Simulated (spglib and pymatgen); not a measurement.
**V$_{3}$Bi(PbO$_{4}$)$_{3}$ in Cc**

```cif
data_Bi4O48Pb12V12
_chemical_formula_sum 'V12 Bi4 Pb12 O48'
_space_group_name_H-M_alt 'Cc'
_space_group_IT_number 9
_space_group_name_Hall 'C -2yc'
_cell_length_a 11.00347
_cell_length_b 15.57004
_cell_length_c 9.50273
_cell_angle_alpha 90.000
_cell_angle_beta 125.296
_cell_angle_gamma 90.000
loop_
_space_group_symop_operation_xyz
  'x, y, z'
  'x, -y, z+1/2'
  'x+1/2, y+1/2, z'
  'x+1/2, -y+1/2, z+1/2'
loop_
_atom_site_label
_atom_site_type_symbol
_atom_site_symmetry_multiplicity
_atom_site_Wyckoff_symbol
_atom_site_fract_x
_atom_site_fract_y
_atom_site_fract_z
_atom_site_occupancy
V1 V 4 a 0.25110 0.12650 0.74750 1
V2 V 4 a 0.06070 0.18860 0.12720 1
V3 V 4 a 0.18780 0.56260 0.37490 1
Bi1 Bi 4 a 0.16220 0.33740 0.49840 1
Pb1 Pb 4 a 0.41860 0.08090 0.49640 1
Pb2 Pb 4 a 0.40850 0.25130 0.16200 1
Pb3 Pb 4 a 0.00500 0.00020 0.34350 1
O1 O 4 a 0.01880 0.17520 0.92130 1
O2 O 4 a 0.34970 0.42130 0.07640 1
O3 O 4 a 0.02430 0.29200 0.16850 1
O4 O 4 a 0.11750 0.45730 0.35260 1
O5 O 4 a 0.24740 0.09490 0.57070 1
O6 O 4 a 0.19100 0.04030 0.80720 1
O7 O 4 a 0.43480 0.15330 0.92740 1
O8 O 4 a 0.13880 0.21760 0.68830 1
O9 O 4 a 0.22570 0.57840 0.21910 1
O10 O 4 a 0.45000 0.61600 0.14870 1
O11 O 4 a 0.05640 0.63390 0.34740 1
O12 O 4 a 0.25170 0.17220 0.27240 1
```

### Question
Do the factor-group analysis of the Γ-point phonons.

### Answer
Point group m, 38 atoms in the primitive cell, 114 modes. Γ = 57A' + 57A''. Acoustic: 2A' + A''. IR active: 55A' + 56A''. Raman active: 55A' + 56A''. Silent: none. (Labels as in phonopy's character tables, standard setting.)

The structure is the DFT-relaxed one (GGA, GGA+U or r2SCAN) of Materials Project entry mp-1216962. (spglib and pymatgen; tolerance 0.01 Å.)
